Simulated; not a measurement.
Constitutional and geometric isomers with formula H5BSi2. Gas-phase values, no solvent. One relaxed conformer stands for each flexible species; it need not be the lowest. Strings in code marks are SMILES.

Quantity: electronic energy of isomers of H5BSi2 relative to `B1[SiH2][SiH2]1`; case `B[SiH]=[SiH2]`. Reference level: composite: frozen-core CCSD(T) with HF/cc-pVQZ and the correlation energy extrapolated as X^-3 from cc-pVTZ and cc-pVQZ, plus CCSDT(Q) minus CCSD(T) in cc-pVDZ // PBE0-D3(BJ)/def2-TZVP, which gives 2.69 kcal/mol and has limits of its own. All levels are single points, each species at its own geometry of the level named after //, DFT without a dispersion term. Costs are rough core-time ratios to PBE, each species on one shared machine, summed over the species compared; in molecules this small the fixed start-up share makes them lower than scaling laws suggest.

Geometry of `B[SiH]=[SiH2]` (neutral, multiplicity 1):

Cartesian coordinates (Å):
SMILES: [SiH2]=[SiH]B
```xyz
8

B      1.6932    -0.2437     0.6694
Si     0.2862     0.5172    -0.4267
Si    -1.7063    -0.0705     0.1552
H      2.8539    -0.0291     0.4905
H      1.3518    -0.9619     1.5617
H      0.4133     1.4303    -1.5879
H     -1.9090    -0.9760     1.3092
H     -2.9832     0.3338    -0.4803
```
Charge 0, spin multiplicity 1.

```tsv
level	cost relative to PBE	difference from the reference (kcal/mol)
frozen-core CCSD(T)/6-31g	0.4	-11.2
LDA/cc-pVTZ	0.6	+3.65
BLYP/cc-pVTZ	1	-3.01
PBE/cc-pVTZ	1	+0.57
frozen-core CCSD(T)/cc-pVDZ	1	-2.20
PBE0/cc-pVTZ	1	+0.84
B3LYP/cc-pVTZ	1	-2.32
LC-ωPBE/cc-pVTZ	1	+2.92
CAM-B3LYP/cc-pVTZ	1	-0.74
r2SCAN0/cc-pVTZ	2	+0.71
frozen-core CCSDT(Q)/6-31g	6	-11.2
```
